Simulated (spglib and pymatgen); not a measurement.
## Pr(P₃Os)₄: a form to analyse

```
Pr(P3Os)4
1.0
   -4.04972     4.04972     4.04972
    4.04972    -4.04972     4.04972
    4.04972     4.04972    -4.04972
Pr P Os
1 12 4
Cartesian
  0.00000   0.00000   0.00000
  2.89069   4.04972  -1.15458
  1.15903   0.00000   5.20430
  1.15903   0.00000   2.89514
  2.89069   4.04972   1.15458
 -1.15458   2.89069   4.04972
  5.20430   1.15903   0.00000
  2.89514   1.15903   0.00000
  1.15458   2.89069   4.04972
  4.04972  -1.15458   2.89069
  0.00000   5.20430   1.15903
  0.00000   2.89514   1.15903
  4.04972   1.15458   2.89069
  2.02486   2.02486  -2.02486
  2.02486   2.02486   2.02486
  2.02486  -2.02486   2.02486
 -2.02486   2.02486   2.02486
```

Question: Give the reciprocal lattice vectors (with 2π) and the volume of the Brillouin zone.

Answer: rows in 1/Å:
```
0.0000  0.7758  0.7758
0.7758  0.0000  0.7758
0.7758  0.7758  0.0000
```

Zone volume 0.9337 Å⁻³.

Question: Reduce the Γ-centred 8×8×8 Monkhorst–Pack mesh by symmetry and time reversal: how many points are left?

Answer: 35 of 512.

The structure is the DFT-relaxed one (GGA, GGA+U or r2SCAN) of Materials Project entry mp-1188990. By spglib and pymatgen, symprec 0.01 Å.
